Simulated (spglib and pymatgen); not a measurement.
```yaml
crystal:
  lattice:
    - [2.82425, 1.63058, 8.56627]
    - [-2.82425, 1.63058, 8.56627]
    - [0.00000, -3.26117, 8.56627]
  atoms:
    - { symbol: Ta, position: [0.62793, 0.62793, 0.62793] }
    - { symbol: Ta, position: [0.37207, 0.37207, 0.37207] }
    - { symbol: Mo, position: [0.88723, 0.88723, 0.88723] }
    - { symbol: Mo, position: [0.11277, 0.11277, 0.11277] }
    - { symbol: O, position: [0.74621, 0.26027, 0.26027] }
    - { symbol: O, position: [0.25379, 0.73973, 0.73973] }
    - { symbol: O, position: [0.26027, 0.74621, 0.26027] }
    - { symbol: O, position: [0.73973, 0.25379, 0.73973] }
    - { symbol: O, position: [0.26027, 0.26027, 0.74621] }
    - { symbol: O, position: [0.73973, 0.73973, 0.25379] }
    - { symbol: O, position: [0.82121, 0.82121, 0.82121] }
    - { symbol: O, position: [0.17879, 0.17879, 0.17879] }
    - { symbol: O, position: [0.50000, 0.50000, 0.00000] }
    - { symbol: O, position: [0.00000, 0.50000, 0.50000] }
    - { symbol: O, position: [0.50000, 0.00000, 0.50000] }
```

Task: Compute the reciprocal basis b1, b2, b3 (a_i·b_j = 2π δ_ij).

Result: rows in 1/Å:
```
 1.1124   0.6422   0.2445
-1.1124   0.6422   0.2445
 0.0000  -1.2844   0.2445
```

Zone volume 1.048 Å⁻³.

Task: How many irreducible k-points remain of a Γ-centred 6×6×6 mesh, with time reversal?

Result: 32 of 216.

Task: Which high-symmetry points and path would a band plot use?

Result: Several could match; the one computed here: the path of Hinuma et al. (seekpath, lattice type hR1): Γ–T, T–H_2, H_0–L, L–Γ, Γ–S_0, S_2–F, F–Γ.

```
point      k1       k2      k3
-----  ------  -------  ------
Γ      0.0000   0.0000  0.0000
T      0.5000   0.5000  0.5000
H_2    0.8092   0.1908  0.5000
H_0    0.5000  -0.1908  0.1908
L      0.5000   0.0000  0.0000
S_0    0.3454  -0.3454  0.0000
S_2    0.6546   0.0000  0.3454
F      0.5000   0.0000  0.5000
```

Coordinates from mp-1186878 of the Materials Project (computed, not measured). By spglib and pymatgen, symprec 0.01 Å.
